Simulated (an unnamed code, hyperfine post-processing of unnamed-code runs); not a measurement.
# CaCrF6: working out a paramagnetic 43Ca shift

A spin-polarised calculation (DFT, r2SCAN, plane-wave PAW, default files (PAW set soft_2), collinear spin, scalar-relativistic; the unnamed code) with all Cr moments parallel (S = 1 each) puts a spin density ρ↑ − ρ↓ of 0.03872 e/Å³, counted along the moments, at one Ca nucleus (6 Cr through links of 140° (6)). Take g = 2, spin-only moments and Θ = 0 K (a pure Curie law); γ/2π of 43Ca is -2.8689 MHz/T.

**Task.** Find the contact field, the hyperfine constant and the contact shift at 330 K and 400 K, supposing that the crystal is a paramagnet with these local moments at both.

1. A spin density ρ_s carries a moment density μB ρ_s, and the contact field is B_c = (2μ₀/3) μB ρ_s. For 1 e/Å³ that is 7.769 T, so B_c = 0.3008 T.

2. With H = A S·I summed over the ions, A = γB_c/(2πS) = -2.8689 × 0.3008 / 1 = -0.863 MHz.

3. In a field B0 the paramagnet reaches only a fraction of saturation, M/M_sat = g μB (S + 1) B0 / [3 k_B (T − Θ)]. At 330 K this is 2.7140e-03 per tesla, or 0.638 % at 2.35 T.

4. The shift is that fraction of B_c over B0, so B0 drops out: δ = 0.3008 × 2.7140e-03 × 10⁶ = 816 ppm at 330 K.

5. At 400 K it scales by (330 − Θ)/(400 − Θ) = 0.825, to 673 ppm.

6. The sign says that the spin at the nucleus is parallel to the Cr moments, as where half-filled orbitals delocalise onto the site. Over this level and the 2 others of the session's ladder with the same moment and an open gap (any hybrids aside), the field runs from 0.186 to 0.301 T. Orbital and pseudocontact parts are not included.

Wall times in the study that this comes from, which may hold more runs than are used here (unnamed code, CaCrF6, 16 atoms), all on 4 threads of Arm Neoverse V2, shared host:

| run | level | k-mesh | cutoff | runs | wall time |
| --- | --- | --- | --- | --- | --- |
| relaxation of atoms and fields at the nuclei | r2SCAN, spin-polarised | 3×5×5 | 500 eV | 1 | 4.1 min |
| SCF and fields at the nuclei | r2SCAN, spin-polarised | 3×6×5 | 500 eV | 2 | 64 s to 2.4 min each |
| SCF and fields at the nuclei | PBEsol+U, spin-polarised | 3×6×5 | 420 eV | 2 | 43 to 47 s each |
| SCF and fields at the nuclei (altered settings) | r2SCAN, spin-polarised | 3×6×5 | 500 eV | 1 | 2.2 min |
| SCF and fields at the nuclei (altered settings) | r2SCAN, spin-polarised | 3×6×5 | 400 eV | 1 | 90 s |

[Hosts, paths, dates, database ids (printed as entryN), source tags and the programs' standing remarks are cut or masked in the printed files.]
